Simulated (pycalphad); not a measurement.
An equivalent pycalphad script:

```python
from pycalphad import Database, equilibrium, calculate, variables as v
import numpy as np
db = Database('COST507.tdb')
comps = ['CU', 'Y', 'VA']
phases = ['BCC_A2', 'CU2Y_H', 'CU2Y_R', 'CU4Y', 'CU6Y', 'CU7Y2', 'CUY', 'FCC_A1', 'HCP_A3', 'LIQUID']
eq = equilibrium(db, comps, phases, {v.X('Y'): 0.4635, v.T: np.arange(2000, 499, -50), v.P: 101325, v.N: 1}, output=['HM', 'SM'])
```

CALPHAD calculation (pycalphad, COST 507 light-alloy database (1999)), 1 atm. These are 1990s assessments: newer ones move some temperatures and phases. Phase fractions are per mole of atoms. Kinetics are ignored, which matters at the lower temperatures.

Results at three of the temperatures:

```
T = 1350.00 K, P = 101325 Pa, N = 1 mol of atoms
G = -100160 J/mol, H = 20886 J/mol, S = 89.66 J/(mol K)  (SER reference)
chemical potentials (J/mol): Cu -97495, Y -103245
phase             fraction      x(Cu)       x(Y)
LIQUID              1.0000     0.5365     0.4635
```

```
T = 850.00 K, P = 101325 Pa, N = 1 mol of atoms
G = -62061 J/mol, H = -7092 J/mol, S = 64.67 J/(mol K)  (SER reference)
chemical potentials (J/mol): Cu -55965, Y -69116
phase             fraction      x(Cu)       x(Y)
CUY                 0.7810     0.5000     0.5000
CU2Y_R              0.2190     0.6667     0.3333
```

```
T = 600.00 K, P = 101325 Pa, N = 1 mol of atoms
G = -47065 J/mol, H = -14175 J/mol, S = 54.82 J/(mol K)  (SER reference)
chemical potentials (J/mol): Cu -42427, Y -52432
phase             fraction      x(Cu)       x(Y)
CUY                 0.7810     0.5000     0.5000
CU2Y_R              0.2190     0.6667     0.3333
```

Changes of the phase set, refined by bisection:

| T (K) | phases above | phases below |
|---|---|---|
| 1208.1 | liquid | CUY + liquid |
| 1112.8 | CUY + liquid | CU2Y_R + CUY |

Database names, with the compositions (at.%) that they take in these runs: CUY: Cu 50 Y 50; CU2Y_R: Cu 67 Y 33.
